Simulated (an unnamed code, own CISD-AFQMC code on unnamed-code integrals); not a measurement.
H2Si, SMILES `[SiH2]` (lower singlet) (charge 0, multiplicity 1). This singlet lies 0.89 eV below the relaxed triplet at the level composite: frozen-core CCSD(T) with HF/cc-pV5Z and the correlation energy extrapolated as X^-3 from cc-pVQZ and cc-pV5Z, plus full CI minus CCSD(T) in cc-pVDZ // PBE0-D3(BJ)/def2-TZVP (unnamed code).

Cartesian coordinates (Å):
```xyz
3

Si    -0.0030     0.7116     0.0000
H     -1.0885    -0.3604     0.0000
H      1.0915    -0.3511     0.0000
```
Charge 0, multiplicity 1.

Frozen-core energies in cc-pVDZ from the unnamed code at a geometry from PBE0-D3(BJ)/def2-TZVP; the HF reference has <S^2> = 0.00 (restricted, and unstable towards unrestricted orbitals) and the T1 diagnostic is 0.014.

```json
[
 {"level": "HF", "energy (Ha)": "-290.01833", "error against full CI (mHa)": "119.81"},
 {"level": "MP2", "energy (Ha)": "-290.10667", "error against full CI (mHa)": "31.47"},
 {"level": "CCSD", "energy (Ha)": "-290.13518", "error against full CI (mHa)": "2.97"},
 {"level": "CCSD(T)", "energy (Ha)": "-290.13742", "error against full CI (mHa)": "0.72"},
 {"level": "CCSDT", "energy (Ha)": "-290.13803", "error against full CI (mHa)": "0.12"},
 {"level": "CCSDT(Q)", "energy (Ha)": "-290.13812", "error against full CI (mHa)": "0.02"},
 {"level": "phaseless AFQMC, CISD trial (own CISD-AFQMC code on the unnamed code integrals; ±0.13 mHa)", "energy (Ha)": "-290.13801", "error against full CI (mHa)": "0.13"},
 {"level": "full CI", "energy (Ha)": "-290.13814", "error against full CI (mHa)": "0.00"}
]
```
